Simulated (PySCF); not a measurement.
Gas-phase reaction: 2 vinylsilane + C3H4 (propyne) → Si2C + 2 C3H8

Energies from PySCF (xtb for GFN2), thermal terms from the rigid-rotor harmonic-oscillator model, ideal gas at 1 bar. S°(298 K) at PBE0/def2-TZVP differs from the NASA 1993 table for Si2C (+23 J/mol/K); whether the harmonic model or the table's entry is off was not settled. † marks an energy on the PBE0/def2-TZVP geometry and frequencies; other levels use their own. MP2 freezes the core. 6-31G* has spherical d functions here. All species are closed-shell singlets. MP2 isn't extrapolated to the basis-set limit; its ΔH°(298 K) is -55.5 kJ in def2-SVP and -32.9 kJ in def2-TZVPP. The harmonic model lacks anharmonicity and excited electronic states, which grow with temperature; levels with a mode under 35 cm⁻¹ are left out. Internal rotation in vinylsilane, C3H8 is treated as a harmonic vibration of one conformer, which makes the entropy rough. Warning, point group unlike the PBE0 one: Si2C (GFN2-xTB, HF/6-31G*).

ΔH° and ΔS° at 298 K: GFN2-xTB 98 kJ, -36 J/K; HF/6-31G* -3 kJ, -22 J/K; HF/def2-TZVP† 54 kJ, -17 J/K; M06-2X/def2-TZVP† -33 kJ, -17 J/K; MP2/def2-SVP† -56 kJ, -17 J/K; PBE/def2-SVP -55 kJ, -15 J/K.

Task: With the heat capacities included, give log10 K (1 bar) at 600, 1000, 1400, 1600, 1800 K from GFN2-xTB, HF/6-31G*, HF/def2-TZVP†, M06-2X/def2-TZVP†, MP2/def2-SVP†, PBE/def2-SVP.

Result: 
```tsv
T (K)	GFN2-xTB	HF/6-31G*	HF/def2-TZVP†	M06-2X/def2-TZVP†	MP2/def2-SVP†	PBE/def2-SVP
600	-10.8	-1.2	-5.9	1.7	3.6	3.6
1000	-8.0	-1.7	-4.6	0.0	1.2	1.2
1400	-6.9	-2.0	-4.1	-0.9	0.0	0.0
1600	-6.6	-2.1	-4.0	-1.1	-0.4	-0.4
1800	-6.4	-2.2	-3.9	-1.4	-0.7	-0.7
```
